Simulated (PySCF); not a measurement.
Gas-phase reaction: SiCl₃ + Cl + SiCl₂F₂ = 2 SiCl₃F

Computed with PySCF and rigid-rotor harmonic-oscillator thermochemistry at 1 bar. † marks an energy on the PBE0/def2-TZVP geometry and frequencies; other levels use their own. CCSD(T) freezes the core. Open shells (unrestricted): SiCl₃ (multiplicity 2), Cl (multiplicity 2); the rest are closed-shell singlets. Spin-orbit splitting is ignored; it lowers the true energy and changes the entropy of Cl. B3LYP is the form with VWN-RPA correlation. CCSD(T) isn't extrapolated to the basis-set limit.

B3LYP/def2-TZVP† gives ΔH°(298 K) = -421 kJ.

Q: What do CCSD(T)/def2-TZVPP†, BLYP/def2-TZVP†, PBE0/def2-TZVP give?

A: CCSD(T)/def2-TZVPP†: -445 kJ; BLYP/def2-TZVP†: -409 kJ; PBE0/def2-TZVP: -441 kJ. For scale, ΔH°(298 K) is -421 kJ at this level, -468 kJ at ωB97M-V/def2-TZVP†, and runs from -506 to -323 kJ over the 20 levels computed.
